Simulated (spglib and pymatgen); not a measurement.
```
LiLu(WO4)2
1.0
    5.07132     0.00000     0.00000
    0.00000     5.89962     0.00000
   -4.66905     0.00000     9.89945
Li Lu W O
2 2 4 16
Direct
  0.50000   0.26909   0.25000
  0.50000   0.73091   0.75000
  0.00000   0.67024   0.25000
  0.00000   0.32976   0.75000
  0.76318   0.17494   0.00996
  0.23682   0.82506   0.99004
  0.23682   0.17494   0.49004
  0.76318   0.82506   0.50996
  0.21620   0.63067   0.11543
  0.78380   0.36933   0.88457
  0.78380   0.63067   0.38457
  0.21620   0.36933   0.61543
  0.73461   0.37181   0.13282
  0.26539   0.62819   0.86718
  0.26539   0.37181   0.36718
  0.73461   0.62819   0.63282
  0.16134   0.09217   0.11074
  0.83866   0.90783   0.88926
  0.83866   0.09217   0.38926
  0.16134   0.90783   0.61074
  0.66056   0.88770   0.09936
  0.33944   0.11230   0.90064
  0.33944   0.88770   0.40064
  0.66056   0.11230   0.59936
```

Task: Compute the reciprocal basis b1, b2, b3 (a_i·b_j = 2π δ_ij).

Result: rows in 1/Å:
```
1.2390  0.0000  0.5844
0.0000  1.0650  0.0000
0.0000  0.0000  0.6347
```

Zone volume 0.8375 Å⁻³.

Task: Reduce the Γ-centred 5×4×3 Monkhorst–Pack mesh by symmetry and time reversal: how many points are left?

Result: 24 of 60.

Structure: Materials Project mp-1190882, relaxed with DFT. Analysis: spglib and pymatgen, 0.01 Å.
